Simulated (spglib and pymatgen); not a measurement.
Space group I4₁md (No. 109); a = b = 4.1299 Å, c = 14.3568 Å, α = β = γ = 90.00°

```
atom  site  symmetry       x       y       z
----  ----  --------  ------  ------  ------
Gd      4a      2mm.  0.0000  0.0000  0.2496
Si      4a      2mm.  0.0000  0.0000  0.6688
Pt      4a      2mm.  0.0000  0.0000  0.8356
```

Question: List the strongest reflections for Cu Kα radiation (λ = 1.54184 Å).

Answer: Simulated powder pattern, Cu Kα, λ = 1.54184 Å (kinematic, ideal powder, no thermal factors, no anomalous dispersion; the 30 strongest lines at most, above 1 %, up to 2θ = 90°):

```csv
2θ (°),d (Å),I/Imax (%),hkl
22.40,3.969,13,(101)
24.81,3.589,11,(004)
28.55,3.127,44,(103)
33.12,2.705,100,(112)
38.17,2.358,49,(105)
43.84,2.065,37,(200)
49.23,1.851,1.9,(116)
49.63,1.837,22,(107)
49.78,1.832,3.2,(211)
50.88,1.795,2.5,(008)
51.03,1.790,6.7,(204)
53.15,1.723,16,(213)
59.51,1.553,27,(215)
62.41,1.488,4.0,(109)
63.74,1.460,12,(220)
68.35,1.372,17,(217)
69.38,1.355,3.9,(208)
69.50,1.353,2.7,(224)
71.28,1.323,3.4,(303)
73.50,1.288,11,(1 1 10)
73.74,1.285,20,(312)
76.78,1.241,6.6,(305)
79.37,1.207,4.1,(219)
80.24,1.196,3.2,(0 0 12)
84.82,1.143,5.0,(307)
85.79,1.133,2.3,(228)
87.58,1.114,4.1,(323)
```

Structure: Materials Project mp-1071675, relaxed with DFT. By spglib and pymatgen, symprec 0.01 Å.
